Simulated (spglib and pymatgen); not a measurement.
Zr5CuPb3 in P6₃/mcm

```cif
data_Cu2Pb6Zr10
_chemical_formula_sum 'Zr10 Cu2 Pb6'
_space_group_name_H-M_alt 'P63/mcm'
_space_group_IT_number 193
_space_group_name_Hall '-P 6c 2'
_cell_length_a 8.74414
_cell_length_b 8.74414
_cell_length_c 5.94425
_cell_angle_alpha 90.000
_cell_angle_beta 90.000
_cell_angle_gamma 120.000
loop_
_atom_site_label
_atom_site_type_symbol
_atom_site_symmetry_multiplicity
_atom_site_Wyckoff_symbol
_atom_site_fract_x
_atom_site_fract_y
_atom_site_fract_z
_atom_site_occupancy
Zr1 Zr 4 d 0.33333 0.66667 0.00000 1
Zr2 Zr 6 g 0.25611 0.25611 0.75000 1
Cu1 Cu 2 b 0.00000 0.00000 0.00000 1
Pb1 Pb 6 g 0.38760 0.38760 0.25000 1
```

Decompose the zone-centre vibrations into irreducible representations and say which are IR or Raman active.

Point group 6/mmm, 18 atoms in the primitive cell, 54 modes. Γ = 2A1g + 3A2g + B1g + 2B2g + 3E1g + 5E2g + 4A2u + 4B1u + 2B2u + 6E1u + 4E2u. Acoustic: A2u + E1u. IR active: 3A2u + 5E1u. Raman active: 2A1g + 3E1g + 5E2g. Silent: 3A2g + B1g + 2B2g + 4B1u + 2B2u + 4E2u. (Labels as in phonopy's character tables, standard setting.)

Coordinates from mp-1188531 of the Materials Project (computed, not measured). Worked out with spglib and pymatgen to 0.01 Å.
